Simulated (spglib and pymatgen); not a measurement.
## AlNi$_{3}$: one structure

An unreduced description of a crystal follows.

```
CELL_PARAMETERS angstrom
      0.00000     0.00000     4.04026
      2.50456     4.33803    -4.04026
     -2.50456     4.33803     0.00000
ATOMIC_POSITIONS crystal
  Al 0.64425 0.26247 0.24829
  Al 0.47759 0.59580 0.58162
  Ni 0.97519 0.09340 0.58642
  Ni 0.48239 0.60061 0.07922
  Ni 0.14665 0.76487 0.24349
  Ni 0.97519 0.09340 0.07922
  Ni 0.14665 0.76487 0.75069
  Ni 0.63945 0.25767 0.75069
```

**Question.** Determine the space group and list the independent atoms.

**Answer.** Hexagonal, point group 6/mmm, Pearson symbol hP8; the primitive cell holds 8 atoms. Sites, in one of the equivalent choices of origin:

Space group P6₃/mmc (No. 194); a = 5.009 Å, b = 5.009 Å, c = 4.040 Å, α = 90.00°, β = 90.00°, γ = 120.00°

```csv
atom,site,symmetry,x,y,z
Al,2d,-6m2,0.6667,0.3333,0.2500
Ni,6h,mm2,0.1643,0.3285,0.2500
```

Coordinates from mp-1183232 of the Materials Project (computed, not measured). By spglib and pymatgen, symprec 0.01 Å.
